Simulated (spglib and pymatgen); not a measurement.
An unreduced description of a crystal follows.

```yaml
crystal:
  lattice:
    - [0.00000, 0.00000, 11.78567]
    - [3.83806, -3.94606, -11.78567]
    - [3.83806, 0.00000, 11.78567]
  atoms:
    - { symbol: Ba, position: [0.28162, 0.68225, 0.29562] }
    - { symbol: Ba, position: [0.91838, 0.68225, 0.29562] }
    - { symbol: Cu, position: [0.95386, 0.18225, 0.29562] }
    - { symbol: Cu, position: [0.60000, 0.18225, 0.29562] }
    - { symbol: Cu, position: [0.24614, 0.18225, 0.29562] }
    - { symbol: Dy, position: [0.60000, 0.68225, 0.29562] }
    - { symbol: O, position: [0.97883, 0.68225, 0.79562] }
    - { symbol: O, position: [0.60000, 0.68225, 0.79562] }
    - { symbol: O, position: [0.22117, 0.68225, 0.79562] }
    - { symbol: O, position: [0.48001, 0.18225, 0.79562] }
    - { symbol: O, position: [0.76073, 0.18225, 0.29562] }
    - { symbol: O, position: [0.71999, 0.18225, 0.79562] }
    - { symbol: O, position: [0.43927, 0.18225, 0.29562] }
```

What is the symmetry of this crystal? Give space group, standard cell and sites.

Orthorhombic, point group mmm, Pearson symbol oP13; the primitive cell holds 13 atoms. Sites, in one of the equivalent choices of origin:

Space group Pmmm (No. 47); a = 3.8381 Å, b = 3.9461 Å, c = 11.7857 Å, α = 90.00°, β = 90.00°, γ = 90.00°

```csv
atom,site,symmetry,x,y,z
Ba,2q,mm2,0.0000,0.0000,0.3184
Dy,1a,mmm,0.0000,0.0000,0.0000
Cu,2t,mm2,0.5000,0.5000,0.1461
Cu,1h,mmm,0.5000,0.5000,0.5000
O,2t,mm2,0.5000,0.5000,0.3393
O,2r,mm2,0.0000,0.5000,0.1200
O,1d,mmm,0.5000,0.0000,0.5000
O,2s,mm2,0.5000,0.0000,0.1212
```

Coordinates from mp-622105 of the Materials Project (computed, not measured). Worked out with spglib and pymatgen to 0.01 Å.
